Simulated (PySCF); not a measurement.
Gas-phase reaction: 4 BH3 + 3 C4H8 (trans-2-butene) = 4 B(CH3)3

Method: PySCF energies plus ideal-gas RRHO corrections (1 bar). † marks an energy on the PBE0/def2-TZVP geometry and frequencies. MP2 freezes the core. All species are closed-shell singlets. B3LYP is the form with VWN-RPA correlation. MP2 isn't extrapolated to the basis-set limit.

BLYP/def2-TZVP† gives ΔH°(298 K) = -751 kJ.

Question: What do M06-2X/def2-TZVP†, B3LYP/def2-TZVP†, MP2/def2-TZVPP† give?

Answer: M06-2X/def2-TZVP†: -831 kJ; B3LYP/def2-TZVP†: -788 kJ; MP2/def2-TZVPP†: -847 kJ. For scale, ΔH°(298 K) is -751 kJ at this level, -864 kJ at ωB97M-V/def2-TZVP†, and runs from -1020 to -692 kJ over the 18 levels computed.
